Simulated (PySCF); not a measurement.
Gas-phase reaction: WO2F2 + F2O ⇌ WOF4 + 2 O

Computed with PySCF and rigid-rotor harmonic-oscillator thermochemistry at 1 bar. † marks an energy on the PBE0/def2-TZVP geometry and frequencies. MP2 and CCSD(T) freeze the core. Open shells (unrestricted): O (multiplicity 3); the rest are closed-shell singlets. Spin-orbit splitting is ignored; it lowers the true energy and changes the entropy of O. W: scalar-relativistic def2 core potential, no spin-orbit coupling. WO2F2: computed as isolated molecules; such fragments, hydroxides, amides, oligomers or adducts are transient or little studied in the gas. MP2 isn't extrapolated to the basis-set limit. CCSD(T) isn't extrapolated to the basis-set limit. Warning, large T1 diagnostic: WO2F2, WOF4 (CCSD(T)/def2-SVP†).

```csv
level,"ΔH°(298 K), kJ"
CCSD(T)/def2-SVP†,-27
M06-2X/def2-TZVP†,?
MP2/def2-SVP†,?
PBE0/def2-SVP†,38
LDA/def2-TZVP†,303
```

Q: Some entries are withheld; supply them.

A: 
- M06-2X/def2-TZVP†, ΔH°(298 K), kJ: 44
- MP2/def2-SVP†, ΔH°(298 K), kJ: 20
